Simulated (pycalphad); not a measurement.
All values are pycalphad results on the COST 507 light-alloy database (1999) (1 atm), not direct measurements. The database dates from 1999; later assessments differ in places, in temperatures and in the compounds included. Amounts are mole fractions of atoms.

Question: Give the equilibrium state of Al-33.85Ta (wt.%) at 457 °C.

Answer: 
```
T = 730.00 K, P = 101325 Pa, N = 1 mol of atoms
G = -35159 J/mol, H = 2431 J/mol, S = 51.49 J/(mol K)  (SER reference)
chemical potentials (J/mol): Al -26421, Ta -149664
phase             fraction      x(Al)      x(Ta)
FCC_A1              0.7169     0.9998   0.000166
AL3M_D022           0.2831     0.7500     0.2500
```

Question: Give the equilibrium state of Al-33.85Ta (wt.%) at 1417 °C.

Answer: liquid, fraction 0.886, with 25.2 Ta wt.%; AL3M_D022, fraction 0.114, with 69.1 Ta wt.%.

Database names, with the compositions (at.%) that they take in these runs: AL3M_D022: Al 75 Ta 25. FCC_A1 is fcc.
